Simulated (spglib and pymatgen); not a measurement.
Space group Immm (No. 71); a = 4.255 Å, b = 6.019 Å, c = 12.905 Å, α = 90.00°, β = 90.00°, γ = 90.00°

```tsv
atom	site	symmetry	x	y	z
Na	2a	mmm	0.0000	0.0000	0.0000
Ce	4i	mm2	0.0000	0.0000	0.3362
Se	2d	mmm	0.0000	0.5000	0.0000
Se	4j	mm2	0.5000	0.0000	0.1693
```

In the conventional cell, repeated periodically, the Na atom at (0.0000, 0.0000, 0.0000) of the first cell is replaced by Sc; no atom relaxes.

Which space group has the crystal after this change?

Orthorhombic, point group mmm (order 8, from 8), Pearson symbol oP12. (No energy is implied.) Sites in one of the equivalent settings:

Space group Pmmm (No. 47); a = 4.2546 Å, b = 6.0187 Å, c = 12.9051 Å, α = β = γ = 90.00°

| atom | site | symmetry | x | y | z |
|---|---|---|---|---|---|
| Sc | 1a | mmm | 0.0000 | 0.0000 | 0.0000 |
| Ce | 2q | mm2 | 0.0000 | 0.0000 | 0.3362 |
| Ce | 2t | mm2 | 0.5000 | 0.5000 | 0.1638 |
| Se | 1e | mmm | 0.0000 | 0.5000 | 0.0000 |
| Se | 2r | mm2 | 0.0000 | 0.5000 | 0.3307 |
| Se | 2s | mm2 | 0.5000 | 0.0000 | 0.1693 |
| Na | 1h | mmm | 0.5000 | 0.5000 | 0.5000 |
| Se | 1d | mmm | 0.5000 | 0.0000 | 0.5000 |

Coordinates from mp-1221088 of the Materials Project (computed, not measured). Analysis: spglib and pymatgen, 0.01 Å.
